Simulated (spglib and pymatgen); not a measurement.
An unreduced description of a crystal follows.

```xyz
20
Lattice="-5.8787 5.9954 8.3705 11.7706 5.9954 -8.3705 0.0000 5.9954 0.0000" Properties=species:S:1:pos:R:3 pbc="T T T"
Ca     3.6665     7.0319    -1.4391
Ca     0.7271    10.0296     2.7462
O     -0.6176     5.8736     2.3954
O      1.2347     3.8465     0.4916
O     -1.7046     7.2196     4.6769
O      5.0112     8.8713    -1.0883
O      8.4438    11.4048    -5.2050
O     -3.5569    11.1879     6.5807
O     -4.0502     8.4071     6.5121
O      6.0983    10.2173    -3.3697
O      5.5045    11.6521    -1.0197
O      3.1589    12.8396     0.8155
O     -1.1108     8.6545     2.3268
O      7.9505     8.1902    -5.2735
Sb     9.5518    13.0273    -5.6243
Sb     6.6124    16.0250    -1.4391
Sr     6.6739     6.7786    -3.5327
Sr     3.7345    10.2829     0.6526
Sr    -2.2802     9.7763     4.8398
Sr     0.6591     7.2852     0.6546
```

What is the symmetry of this crystal? Give space group, standard cell and sites.

Monoclinic, point group 2/m, Pearson symbol mP20; the primitive cell holds 20 atoms. Sites, in one of the equivalent choices of origin:

Space group P2₁/c (No. 14); a = 5.892 Å, b = 5.995 Å, c = 10.229 Å, α = 90.00°, β = 125.08°, γ = 90.00°

| atom | site | symmetry | x | y | z |
|---|---|---|---|---|---|
| Sr | 4e | 1 | 0.2391 | 0.4577 | 0.2501 |
| Ca | 2d | -1 | 0.5000 | 0.0000 | 0.5000 |
| Sb | 2a | -1 | 0.0000 | 0.0000 | 0.0000 |
| O | 4e | 1 | 0.1381 | 0.2294 | 0.4499 |
| O | 4e | 1 | 0.3174 | 0.0313 | 0.2306 |
| O | 4e | 1 | 0.7701 | 0.1932 | 0.0419 |

The structure is the DFT-relaxed one (GGA, GGA+U or r2SCAN) of Materials Project entry mp-1208881. (spglib and pymatgen; tolerance 0.01 Å.)
